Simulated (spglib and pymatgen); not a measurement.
Nb7Co6: a form to analyse

The cell below is in an arbitrary setting: basis, origin, orientation and order of atoms are not standard.

```
CELL_PARAMETERS angstrom
     -2.48802    -4.30938     0.00000
      2.48802     1.43646     8.70652
      0.00000     5.74584     8.70652
ATOMIC_POSITIONS crystal
  Co 0.94038 0.22649 0.84068
  Co 0.94038 0.74039 0.32678
  Co 0.28590 0.59981 0.99954
  Co 0.79980 0.08591 0.51344
  Co 0.42648 0.74039 0.32678
  Co 0.28590 0.08591 0.51344
  Nb 0.27990 0.07991 0.25349
  Nb 0.91839 0.71840 0.07273
  Nb 0.51388 0.31389 0.87048
  Nb 0.61314 0.41315 0.42011
  Nb 0.71241 0.51242 0.96974
  Nb 0.94639 0.74640 0.58673
  Nb 0.30790 0.10791 0.76749
```

Q: Determine the space group and list the independent atoms.

A: Trigonal, point group -3m, Pearson symbol hR13; the primitive cell holds 13 atoms. Sites, in one of the equivalent choices of origin:

Space group R-3m, hexagonal axes (No. 166); a = b = 4.976 Å, c = 26.120 Å, α = β = 90.00°, γ = 120.00°

| atom | site | symmetry | x | y | z |
|---|---|---|---|---|---|
| Nb | 3a | -3m | 0.0000 | 0.0000 | 0.0000 |
| Nb | 6c | 3m | 0.0000 | 0.0000 | 0.1666 |
| Nb | 6c | 3m | 0.0000 | 0.0000 | 0.3474 |
| Nb | 6c | 3m | 0.0000 | 0.0000 | 0.4504 |
| Co | 18h | .m | 0.3426 | 0.1713 | 0.0780 |

Coordinates from mp-1104334 of the Materials Project (computed, not measured). By spglib and pymatgen, symprec 0.01 Å.
